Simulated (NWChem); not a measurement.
```tsv
	SMILES	formula	geometry optimised at
A	[Si](C)(O)(Cl)Cl	CH4Cl2OSi	PBE0/def2-SVP
B	O=C=[N][Sn]([F])([F])[F]	CF3NOSn	PBE0/def2-SVP
C	[OH][Mg][F]	MgHOF	PBE0/def2-SVP
D	[SiH3][SbH][SiH3]	Si2SbH7	PBE-D3(BJ)/def2-SVP
```

Q: Rank by dipole moment, lowest first, as NWChem gives it at PBE0/def2-SVP; def2 core potentials past Kr. Flexible species stand in one conformer each, which need not be the lowest.

A: D (0.13 D), B (0.66 D), A (1.09 D), C (2.20 D)
